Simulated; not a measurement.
Cell A: LiF (rock salt, Fm-3m), 2 atoms in the cell, k-point mesh 14×14×14 on the run's own vectors.
```xyz
2
Lattice="0.0000 2.0341 2.0341 2.0341 0.0000 2.0341 2.0341 2.0341 0.0000" Properties=species:S:1:pos:R:3 pbc="T T T"
Li     0.0000     0.0000     0.0000
F      2.0341     2.0341     2.0341
```

Cell B: Li2BeF4 (R-3), 42 atoms in the cell, k-point mesh 5×5×5 on the run's own vectors.
```
CELL_PARAMETERS angstrom
      6.74111     3.89198     3.00327
     -6.74111     3.89198     3.00327
      0.00000    -7.78396     3.00327
ATOMIC_POSITIONS crystal
  Li 0.90085 0.72242 0.12192
  Li 0.09915 0.27758 0.87808
  Li 0.12192 0.90085 0.72242
  Li 0.87808 0.09915 0.27758
  Li 0.72242 0.12192 0.90085
  Li 0.27758 0.87808 0.09915
  Li 0.56121 0.38741 0.79579
  Li 0.43879 0.61259 0.20421
  Li 0.79579 0.56121 0.38741
  Li 0.20421 0.43879 0.61259
  Li 0.38741 0.79579 0.56121
  Li 0.61259 0.20421 0.43879
  Be 0.23545 0.05301 0.45943
  Be 0.76455 0.94699 0.54057
  Be 0.45943 0.23545 0.05301
  Be 0.54057 0.76455 0.94699
  Be 0.05301 0.45943 0.23545
  Be 0.94699 0.54057 0.76455
  F  0.73528 0.39994 0.68779
  F  0.26472 0.60006 0.31221
  F  0.68779 0.73528 0.39994
  F  0.31221 0.26472 0.60006
  F  0.39994 0.68779 0.73528
  F  0.60006 0.31221 0.26472
  F  0.03037 0.97441 0.30656
  F  0.96963 0.02559 0.69344
  F  0.30656 0.03037 0.97441
  F  0.69344 0.96963 0.02559
  F  0.97441 0.30656 0.03037
  F  0.02559 0.69344 0.96963
  F  0.24407 0.93215 0.57097
  F  0.75593 0.06785 0.42903
  F  0.57097 0.24407 0.93215
  F  0.42903 0.75593 0.06785
  F  0.93215 0.57097 0.24407
  F  0.06785 0.42903 0.75593
  F  0.36291 0.03623 0.35538
  F  0.63709 0.96377 0.64462
  F  0.35538 0.36291 0.03623
  F  0.64462 0.63709 0.96377
  F  0.03623 0.35538 0.36291
  F  0.96377 0.64462 0.63709
```

Cell C: BeF2 (P3₁21), 9 atoms in the cell, k-point mesh 12×12×8 on the run's own vectors.
```cif
data_Be3F6
_chemical_formula_sum 'Be3 F6'
_space_group_name_H-M_alt 'P3121'
_space_group_IT_number 152
_space_group_name_Hall 'P 31 2"'
_cell_length_a 4.84137
_cell_length_b 4.84137
_cell_length_c 5.29677
_cell_angle_alpha 90.000
_cell_angle_beta 90.000
_cell_angle_gamma 120.000
loop_
_atom_site_label
_atom_site_type_symbol
_atom_site_symmetry_multiplicity
_atom_site_Wyckoff_symbol
_atom_site_fract_x
_atom_site_fract_y
_atom_site_fract_z
_atom_site_occupancy
Be1 Be 3 a 0.52415 0.52415 0.00000 1
F1 F 6 c 0.41741 0.25716 0.20519 1
```

Computed with an electronic-structure code (plane waves, PAW), the program's default PAW set, cutoff 500 eV. The structures are at rest with PBE; other levels are single points on them. Neutral cells; Fermi-Dirac smearing of at most 0.05 eV in the solids, energies taken to zero width. The lattices are those relaxed with PBE, so at other levels the solids can be strained. Larger cells are relaxed from a start prepared with the learned potential CHGNet, on a coarser mesh till forces fall under 0.03 eV/Å, which some starts already meet. Cells are local rest points, mostly with their start's symmetry. A dispersion term ran beside these levels; it doesn't touch the electrons. Gaps are highest filled to lowest empty Kohn-Sham level on the run's k-point mesh, states of defects and surfaces included; edges off the mesh make the true gap smaller, and under 0.08 eV counts as none; a gap is called direct where the least direct separation is within 0.02 eV of it.

**Question.** Order them by band gap (eV) (highest first) at the level r2SCAN.

**Answer.** A (9.79 (direct)), C (9.06 (indirect)), B (8.41)

The program is an electronic-structure code.
